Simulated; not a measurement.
## Stack of 2H-WSSe under 2H-MoS2, shifted by two thirds of the diagonal in a perpendicular field

What dipole does a perpendicular field induce in the stack of 2H-WSSe under 2H-MoS2, shifted by two thirds of the diagonal, and does the gap follow? A positive field points along +c.

Program: an electronic-structure code. Level of theory: plane-wave DFT, PBE-D3(BJ), built-in PAW. Results are calculated unless marked as measured.

Most raw output is cut from this account.

### 1. The structure

The cell holds 6 atoms: 1 Se, 1 W, 3 S and 1 Mo. Cell: a = 3.215 Å, b = 3.215 Å, c = 50.767 Å, α = 90.0°, β = 90.0°, γ = 120.0°. Regions: layer 1: 2H-WSSe, 3 atoms (1 Se, 1 W and 1 S); layer 2: 2H-MoS2, 3 atoms (2 S and 1 Mo). Vacuum lies along c.

### 2. Relaxation

The starting cell is a guess, so the in-plane lattice and the atoms are relaxed first, with the slab cut off from its images along the normal.

input.yaml reads:

```yaml
crystal:
  lattice:
    - [3.215, 0.0, 0.0]
    - [-1.6075, 2.7842716732, 0.0]
    - [0.0, 0.0, 50.7674105441]
  atoms:
    - { symbol: Se, position: [0.3333333333, 0.6666666667, 0.4028174725] }
    - { symbol: W, position: [0.0, 0.0, 0.4404542145] }
    - { symbol: S, position: [0.3333333333, 0.6666666667, 0.4738239069] }
    - { symbol: S, position: [0.0, 0.0, 0.5329169347] }
    - { symbol: Mo, position: [0.6666666667, 0.3333333333, 0.5650497311] }
    - { symbol: S, position: [0.0, 0.0, 0.5971825275] }
  periodic: [true, true, false]
kpoints:
  mp_grid: { grid: [12, 12, 1] }
hamiltonian:
  xc: pbe
  dispersion: d3bj
scf:
  occupations: { method: fermi_dirac, width: 0.05 }
  convergence: { dr2_threshold: 1.0e-09 }
relax:
  f_tol: 0.004
  max_steps: 90
  cell: {}
output:
  write_potential: true
  write_density: true
  volumetric_format: npy
```

Launch:

```
dft run input.yaml --threads 2 --pin off --max-ram 3072MiB --backend cpu --events-out ev --progress --plain --runs-dir out
```

Wall time 3.8 min (2 threads of Arm Neoverse N1, shared host); peak memory 0.8 GiB; 7.6 min of CPU time.

The steps of the relaxation:

| step | energy less that of the first step (eV) | largest force component (eV/Å) | volume (Å³) |
| --- | --- | --- | --- |
| 1 | 0.0000 | 2.5861 | 454.44 |
| 2 | -0.5700 | 0.9980 | 449.87 |
| 3 | -0.6125 | 0.1158 | 445.25 |
| 4 | -0.6137 | 0.0120 | 446.90 |
| 5 | -0.6137 | 0.0013 | 446.72 |
| 6* | -0.6134 | 0.0013 | 446.72 |

Relaxation steps marked * repeat the geometry before them on a plane-wave basis chosen anew for their cell, so energy and pressure can jump there.

The run keeps the 6 symmetry operations that it works with, so distortions that break them were not tested.

| cell as run | before | after | change |
| --- | --- | --- | --- |
| a (Å) | 3.215 | 3.188 | -0.9 % |
| b (Å) | 3.215 | 3.188 | -0.9 % |

The atoms that moved most (Å, along periodic axes as changes of fractional coordinates times the final cell, across vacuum about the mean position):

| atom | dx | dy | dz | length |
| --- | --- | --- | --- | --- |
| Se1 | 0.000 | 0.000 | 0.343 | 0.343 |
| S6 | 0.000 | 0.000 | -0.252 | 0.252 |
| Mo5 | 0.000 | 0.000 | -0.177 | 0.177 |
| W2 | 0.000 | 0.000 | 0.163 | 0.163 |
| S4 | 0.000 | 0.000 | -0.098 | 0.098 |
| S3 | 0.000 | 0.000 | 0.020 | 0.020 |

The relaxed structure:

```xyz
6
Lattice="3.1876 0.0000 0.0000 -1.5938 2.7605 0.0000 0.0000 0.0000 50.7674" Properties=species:S:1:pos:R:3
Se    0.0000    1.8403   20.7929
W     0.0000    0.0000   22.5233
S     0.0000    1.8403   24.0752
S     0.0000    0.0000   26.9573
Mo    1.5938    0.9202   28.5095
S     0.0000    0.0000   30.0657
```

The lattice constant a goes from 3.215 to 3.188 Å.

### 3. Atoms held, field 0, start network

A sawtooth potential applies the field, turning back in the middle of the vacuum. With the dipole correction the typed value is the field outside the slab. The induced dipole is small, so the SCF threshold is tight.

The cell differs from the one that the last finished run ended in (c 50.767 → 27.273 Å).

input.yaml reads:

```yaml
crystal:
  lattice:
    - [3.1875561291, 0.0, 0.0]
    - [-1.5937780645, 2.7605045838, 0.0]
    - [0.0, 0.0, 27.2727936012]
  atoms:
    - { symbol: Se, position: [0.3333333333, 0.6666666667, 0.3299991974] }
    - { symbol: W, position: [0.0, 0.0, 0.3934481045] }
    - { symbol: S, position: [0.3333333333, 0.6666666667, 0.4503512909] }
    - { symbol: S, position: [0.0, 0.0, 0.5560265858] }
    - { symbol: Mo, position: [0.6666666667, 0.3333333333, 0.6129390972] }
    - { symbol: S, position: [0.0, 0.0, 0.6700008026] }
kpoints:
  mp_grid: { grid: [18, 18, 1] }
  band_path:
    path: [[0, 0, 0], [0.5, 0, 0], [0.33333333, 0.33333333, 0], [0, 0, 0]]
    npoints: 16
hamiltonian:
  xc: pbe
  dispersion: d3bj
scf:
  occupations: { method: fermi_dirac, width: 0.02585 }
  convergence: { dr2_threshold: 1.0e-10 }
efield:
  axis: 3
  dipole_correction: true
  ramp_position: 0.97
  ramp_width: 0.06
  amplitude: 0
output:
  dos: { projected: true, e_range: [-6, 5] }
  write_potential: true
  write_density: true
  volumetric_format: npy
  elf: true
```

It took 59 s on 2 threads; peak memory 0.71 GiB; 2 min of CPU time.

This step gave:

| Property | Result |
| --- | --- |
| gap on the k-mesh | 0.9898 eV |
| dipole along the normal | -0.04293 e·Å |
| gap along the path | 0.9898 eV |
| smallest direct gap along the path | 1.535 eV |
| step between the vacuum levels | 0.8829 eV |
| ionisation energy, upper face | 5.324 eV |
| electron affinity, upper face | 4.334 eV |
| ionisation energy, lower face | 4.441 eV |
| gap, the smaller of path and mesh | 0.9898 eV |

Running mean over a fixed 2.7 Å (it still follows the layers) of the planar mean; the ramp of the sawtooth is left out. The electron's electrostatic potential energy less the Fermi level by z:

| z (Å) | electron's electrostatic potential energy less the Fermi level (eV) |
| --- | --- |
| 4 | 3.95 |
| 5 | 3.95 |
| 6 | 3.90 |
| 7 | 2.92 |
| 8 | -0.725 |
| 9 | -5.25 |
| 10 | -10.8 |
| 11 | -11.6 |
| 12 | -8.51 |
| 13 | -2.33 |
| 14 | -1.37 |
| 15 | -4.91 |
| 16 | -11.6 |
| 17 | -11.8 |
| 18 | -8.33 |
| 19 | -1.67 |
| 20 | 3.14 |
| 21 | 4.76 |
| 22 | 4.83 |
| 23 | 4.84 |
| 24 | 4.84 |

The density of states has structure finer than the step of the table below, so its rows give means over 0.2 eV, whole bins alone (the curve runs from -6 to 1.72 eV). Peaks (eV: height): -4.95: 12.0, -4.59: 10.4, -4.29: 25.5, -4.07: 9.72, 1.09: 14.4, 1.33: 12.0, 1.61: 10.2.

The density of states by energy, zero at the Fermi level of the run, which the smearing sets inside the gap; means over each step:

| energy (eV) | density of states (states/eV a cell) |
| --- | --- |
| -5.8 | 2.43 |
| -5.6 | 3.63 |
| -5.4 | 5.27 |
| -5.2 | 4.00 |
| -5.0 | 7.50 |
| -4.8 | 3.09 |
| -4.6 | 5.19 |
| -4.4 | 6.38 |
| -4.2 | 8.27 |
| -4.0 | 4.94 |
| -3.8 | 3.37 |
| -3.6 | 3.73 |
| -3.4 | 5.01 |
| -3.2 | 5.50 |
| -3.0 | 5.75 |
| -2.8 | 6.29 |
| -2.6 | 4.89 |
| -2.4 | 4.72 |
| -2.2 | 3.98 |
| -2.0 | 3.42 |
| -1.8 | 6.22 |
| -1.6 | 5.05 |
| -1.4 | 3.20 |
| -1.2 | 1.29 |
| -1.0 | 0.381 |
| -0.8 | 0.288 |
| -0.6 | 0.255 |
| -0.4 | 0.00499 |
| -0.2 | 0 |
| 0.0 | 0 |
| 0.2 | 0 |
| 0.4 | 0.00192 |
| 0.6 | 0.982 |
| 0.8 | 3.17 |
| 1.0 | 6.73 |
| 1.2 | 5.20 |
| 1.4 | 7.68 |
| 1.6 | 8.11 |

Projected DOS per atom over height of the atomic layer and energy from the Fermi level. Layers: Se W S S Mo S from below.

Ten even steps from '_' (0.00 states/eV) to '@' (2.95 states/eV), each cell a mean:
```
::##..::%%::
..==__::@@--
..::__..++..
____________
____________
____________
____________
____________
__::____..__
..++::..++..
..::....++..
::--..--__--
----::--..--
--::--==--==
--::--..::..
..::::..::..
..--::------
::----------
......::::::
::::::------
----==......
..__......::
```
Columns: height of the atomic layer (Å) from 9 to 18.3 (not evenly spaced); rows upwards: energy from the Fermi level (eV) from -5.96 to 1.69.

Electronic bands along the path, in eV, zero at the Fermi level of the run, which the smearing sets inside the gap:

| point | band 28 | band 29 | band 30 | band 31 | band 32 | band 33 | band 34 | band 35 |
| --- | --- | --- | --- | --- | --- | --- | --- | --- |
| Γ | -2.15 | -2.15 | -1.41 | -0.49 | 1.61 | 1.61 | 1.87 | 1.87 |
| halfway | -2.48 | -2.37 | -1.94 | -1.78 | 0.87 | 1.21 | 1.25 | 1.57 |
| M | -2.16 | -2.01 | -1.89 | -1.75 | 1.09 | 1.62 | 1.86 | 2.02 |
| halfway | -3.29 | -2.94 | -1.46 | -1.38 | 0.97 | 1.50 | 1.89 | 2.23 |
| K | -3.52 | -3.22 | -1.14 | -1.03 | 0.50 | 0.93 | 1.92 | 1.92 |
| halfway | -2.51 | -2.14 | -1.91 | -1.75 | 0.61 | 0.96 | 1.34 | 1.55 |
| Γ | -2.15 | -2.15 | -1.41 | -0.49 | 1.61 | 1.61 | 1.87 | 1.87 |

Electrostatic potential energy in the ca plane at fractional y = 1.000, with atoms of W and S within 0.2 Å of it. With pseudopotentials it is smooth inside the atoms' cores, unlike the true potential.

Ten even steps from '0' (-41 eV) to '9' (8 eV), each cell a mean:
```
99998610002799999841114888621127999999999999
99988751126899999974347888863368999999999999
99877887678888999998888767888899999999999999
98766888888777899999988645789999999999999999
98767888888878999999988656789999999999999999
99888874457889999987678877876689999999999999
99998720004899999962126888731148999999999999
99998600002799999841314898612217999999999999
```
Columns run along c (16.0 Å, from fractional 0.29 to 0.88 of the cell; values clipped at the 3rd and 97th percentile), rows up along a (3.2 Å). Atoms in or near the plane, at fractional coordinates: W at (0.39, 0.00), S at (0.56, 0.00), S at (0.67, 0.00).

Valence density in the ca plane at fractional y = 1.000, with atoms of W and S within 0.2 Å of it. It is the smooth field of the valence electrons, not physical close to the nuclei.

Ten steps, logarithmic in the rise over the least value, from '0' (0.0 e/Å³) to '9' (5.1 e/Å³), each cell a mean:
```
00000000000001233479998532111356566543566566
00000000000012334457886443211245665544456664
00000000000013445444544444321123444455444442
00000000000123455443344555421112233456433321
00000000000123455444444554421122334455443332
00000000000012344456665444321234555444455553
00000000000011233469997433211356666544466665
00000000000001223589998532112466456543565466
```
Columns run along c (16.0 Å, from fractional 0.13 to 0.72 of the cell), rows up along a (3.2 Å). Atoms in or near the plane, at fractional coordinates: W at (0.39, 0.00), S at (0.56, 0.00), S at (0.67, 0.00).

ELF in the ca plane at fractional y = 1.000, with atoms of W and S within 0.2 Å of it. It is the smooth field of the valence electrons, not physical close to the nuclei.

Ten even steps from '0' (0.00) to '9' (0.95), each cell a mean:
```
00122266464221003996257523763499974100000000
12455335642454201698887312688899752000000000
56777532224677520156663222256664210000000000
67777653346788740001221243112110000000000000
67777642235787730023432232134331000000000000
34566423423565410478885212478887531000000000
01233247763232102898677423786799863100000000
00012264165221004995037523750299975200000000
```
Columns run along c (16.0 Å, from fractional 0.29 to 0.88 of the cell), rows up along a (3.2 Å). Atoms in or near the plane, at fractional coordinates: W at (0.39, 0.00), S at (0.56, 0.00), S at (0.67, 0.00).

The gap is 0.99 eV, with the valence edge 5.32 eV and the conduction edge 4.33 eV under the upper vacuum level. Spin-orbit coupling, left out in this run, matters for the bands of elements this heavy.

### 4. Single point, field 0.1 V/Å

input.yaml, as its differences from that of step 3:

```diff
@@ -26,7 +26,6 @@
   dipole_correction: true
-  ramp_position: 0.97
-  ramp_width: 0.06
-  amplitude: 0
+  ramp_position: 0.9542
+  ramp_width: 0.0862
+  amplitude: 0.1
 output:
-  dos: { projected: true, e_range: [-6, 5] }
   write_potential: true
@@ -34,2 +33 @@
   volumetric_format: npy
-  elf: true
```

It took 65 s on 2 threads; peak memory 0.69 GiB; 2.1 min of CPU time.

The dipole is 0.00836 e·Å, 0.0513 e·Å from its value without field, and the gap 1.027 eV.

### 5. Single point, field -0.1 V/Å

input.yaml, as its differences from that of step 4:

```diff
@@ -28,3 +28,3 @@
   ramp_width: 0.0862
-  amplitude: 0.1
+  amplitude: -0.1
 output:
```

Elapsed: 65 s, on 2 threads; peak memory 0.69 GiB.

The dipole is -0.0942 e·Å, -0.0513 e·Å from its value without field, and the gap 0.950 eV.

### 6. Response, atoms held

This step: plane-wave DFT, PBE-D3(BJ), built-in PAW; response to a field along the normal, atoms held.

The dipoles give the slope, and the difference of two potentials shows where the field is screened.

This step gave:

```
equivalent conductor thickness p/(ε₀AE) : 10.55 Å
distance between the outer atoms        : 9.273 Å
```

Dipole of the cell against applied field:

| applied field (V/Å) | dipole of the cell (e·Å) |
| --- | --- |
| -0.1000 | -0.0942 |
| 0.0000 | -0.0429 |
| 0.1000 | 0.00836 |

Local field over the applied field, running mean. From the potentials at -0.1 and 0.1 V/Å; running mean over 2.8 Å. The local field over applied field by z:

z (Å), local field over applied field and a bar:
```
      4.5      0.998 ##############################
      5.0      0.994 ##############################
      5.5      0.982 #############################
      6.0      0.952 #############################
      6.5      0.884 ##########################
      7.0      0.763 #######################
      7.5      0.610 ##################
      8.0      0.447 #############
      8.5      0.286 ########
      9.0      0.158 ####
      9.5      0.080 #
     10.0      0.047 
     10.5      0.035 
     11.0      0.043 
     11.5      0.065 #
     12.0      0.106 ##
     12.5      0.168 ####
     13.0      0.222 ######
     13.5      0.249 #######
     14.0      0.248 #######
     14.5      0.220 ######
     15.0      0.163 ####
     15.5      0.102 ##
     16.0      0.061 #
     16.5      0.041 
     17.0      0.044 
     17.5      0.072 #
     18.0      0.139 ###
     18.5      0.255 #######
     19.0      0.406 ############
     19.5      0.571 #################
     20.0      0.726 ######################
     20.5      0.858 ##########################
     21.0      0.941 ############################
     21.5      0.978 #############################
     22.0      0.992 ##############################
     22.5      0.998 ##############################
     23.0      0.999 ##############################
```

Electrons, planar mean, per unit field. Induced electron density against z:

| z (Å) | induced electron density (e/Å³ per V/Å) |
| --- | --- |
| 4.5 | 7.0e-6 |
| 5.0 | 2.2e-5 |
| 5.5 | 6.6e-5 |
| 6.0 | 1.9e-4 |
| 6.5 | 5.1e-4 |
| 7.0 | 0.00128 |
| 7.5 | 0.00271 |
| 8.0 | 0.00355 |
| 8.5 | 0.00152 |
| 9.0 | 8.3e-4 |
| 9.5 | 4.7e-4 |
| 10.0 | -7.7e-4 |
| 10.5 | -2.1e-5 |
| 11.0 | 3.1e-4 |
| 11.5 | 2.0e-4 |
| 12.0 | -6.5e-4 |
| 12.5 | -7.6e-4 |
| 13.0 | -0.00198 |
| 13.5 | -0.00106 |
| 14.0 | 0.00122 |
| 14.5 | 0.00188 |
| 15.0 | 7.6e-4 |
| 15.5 | 6.8e-4 |
| 16.0 | -2.8e-4 |
| 16.5 | -2.4e-4 |
| 17.0 | 2.0e-4 |
| 17.5 | 3.4e-4 |
| 18.0 | -9.6e-4 |
| 18.5 | -1.0e-3 |
| 19.0 | -0.00316 |
| 19.5 | -0.00319 |
| 20.0 | -0.00161 |
| 20.5 | -6.4e-4 |
| 21.0 | -2.3e-4 |
| 21.5 | -7.9e-5 |
| 22.0 | -2.6e-5 |
| 22.5 | -8.1e-6 |
| 23.0 | -2.5e-6 |

The smaller of the gaps on the path and on the k-mesh, counted as 0 under 0.03 eV. Gap against applied field:

| applied field (V/Å) | gap (eV) |
| --- | --- |
| -0.1000 | 0.950 |
| 0.0000 | 0.990 |
| 0.1000 | 1.03 |

By hand: between -0.1 and 0.1 V/Å the dipole changes by 0.1026 e·Å, a slope of 0.5129 e·Å²/V. A perfect conductor of thickness t has p = ε₀AEt, so t = 180.95 × 0.5129 / 8.799 = 10.55 Å (e/ε₀ = 180.95 V·Å, A in Å²).

The induced dipole is that of a conductor 10.55 Å thick.

### 7. What came out

| Item | Value |
| --- | --- |
| gap without field | 0.990 eV |
| ionisation energy, upper face | 5.32 eV |
| electron affinity, upper face | 4.33 eV |
| step between the vacuum levels | 0.883 eV |
| equivalent conductor thickness, atoms held | 10.5 Å |

In words: The induced dipole equals that of a perfect conductor 10.55 Å thick, while the outer atoms lie 9.27 Å apart; an out-of-plane ε follows only once a thickness t is chosen, by 1 − 1/ε = 10.55 Å / t. The two faces differ: the vacuum level above lies 0.88 eV higher than the one below. The gap goes from 0.99 eV to 0.95 eV at -0.1 V/Å. Semilocal functionals give gaps that are too small, and excitons are not included. Spin-orbit coupling is left out, which matters for the bands of elements this heavy.

[Logs are printed without paths, hosts, clocks, repeated set-up lines and the standing remarks that a program may print on its own settings, such as how far it seeks lower states.]

[Hosts, paths, dates, database ids (printed as entryN), source tags and the programs' standing remarks are cut or masked in the printed files.]

[Maps of the electrostatic potential energy from the program leave out the sawtooth potential of an applied field or a dipole correction, so their vacuum need not be flat; planar profiles and work functions include it.]

[The density of states shown here was stored with 400 of the rows of the run's finer table, so its peaks can read low, often by over a quarter, or be missed, and its means over a window can be off by a tenth or more.]
